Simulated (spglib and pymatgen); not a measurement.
## Zr₂Fe₃Ge: a form to analyse

Data:

```xyz
12
Lattice="5.0099 0.0000 0.0000 -2.5050 4.3387 0.0000 0.0000 0.0000 8.2971" Properties=species:S:1:pos:R:3 pbc="T T T"
Zr     0.0000     2.8925     3.6121
Zr     2.5050     1.4462     4.6850
Zr     2.5050     1.4462     7.7606
Zr     0.0000     2.8925     0.5365
Fe     1.2160     3.5945     6.2228
Fe     1.2890     0.7442     2.0743
Fe     2.5050     2.8503     2.0743
Fe     0.0000     1.4884     6.2228
Fe    -1.2160     3.5945     6.2228
Fe     3.7209     0.7442     2.0743
Ge     0.0000     0.0000     0.0000
Ge     0.0000     0.0000     4.1485
```

### Question
Find the space group, the conventional cell and the occupied Wyckoff positions.

### Answer
Hexagonal, point group 6/mmm, Pearson symbol hP12; the primitive cell holds 12 atoms. Sites, in one of the equivalent choices of origin:

Space group P6₃/mmc (No. 194); a = b = 5.010 Å, c = 8.297 Å, α = β = 90.00°, γ = 120.00°

| atom | site | symmetry | x | y | z |
|---|---|---|---|---|---|
| Zr | 4f | 3m. | 0.3333 | 0.6667 | 0.0647 |
| Fe | 6h | mm2 | 0.3430 | 0.1715 | 0.2500 |
| Ge | 2a | -3m. | 0.0000 | 0.0000 | 0.0000 |

The structure is the DFT-relaxed one (GGA, GGA+U or r2SCAN) of Materials Project entry mp-21040. By spglib and pymatgen, symprec 0.01 Å.
